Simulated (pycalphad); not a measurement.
All values are pycalphad results on the COST 507 light-alloy database (1999) (1 atm), not direct measurements. The data set is of 1999 and partly superseded. Not assessed as a whole: an extrapolation from subsystems, which can miss ternary compounds. Diffusion is slow at the low end, where real alloys seldom reach equilibrium.

Molar enthalpy of Mg-0.4Li-1.28Al-0.27Cu (at.%) in equilibrium (SER reference):

| T (K) | H (kJ/mol) | phases |
|---|---|---|
| 1050 | 30.34 | LIQUID |
| 1000 | 28.62 | LIQUID |
| 950 | 26.91 | LIQUID |
| 925 | 26.06 | LIQUID |
| 900 | 19.32 | HCP_A3 + LIQUID |
| 850 | 15.79 | HCP_A3 + LIQUID |
| 800 | 13.87 | HCP_A3 + LAVES_C15 |
| 775 | 13.10 | HCP_A3 + LAVES_C15 |
| 750 | 12.35 | HCP_A3 + LAVES_C15 |
| 700 | 10.86 | HCP_A3 + LAVES_C15 |
| 650 | 9.38 | HCP_A3 + LAVES_C36 |
| 600 | 7.95 | HCP_A3 + LAVES_C36 |
| 550 | 6.55 | HCP_A3 + LAVES_C36 |
| 500 | 5.13 | HCP_A3 + QPHASE + LAVES_C36 |
| 450 | 3.75 | HCP_A3 + QPHASE |
| 400 | 2.39 | HCP_A3 + QPHASE + ALLI |
| 350 | 1.00 | HCP_A3 + QPHASE + ALLI |

Cooling from 925 K to 800 K, across the freezing range, releases 12.2 kJ/mol, or 500 J/g. The slope is 34 J/(mol K) in the liquid and 31 J/(mol K) just below the solidus, where it includes any heat of precipitation. Liquidus 913 K, solidus 803 K. Changes were sought between steps of 25 K, so a narrower field can be missed.

Database names, with the compositions (at.%) that they take in these runs: LAVES_C15: Cu 38-40 Mg 33 Al 26-29; LAVES_C36: Al 33-36 Cu 31-34 Mg 33; QPHASE: Al 44 Mg 38 Cu 19; ALLI: Li 50 Al 50. HCP_A3 is hcp.
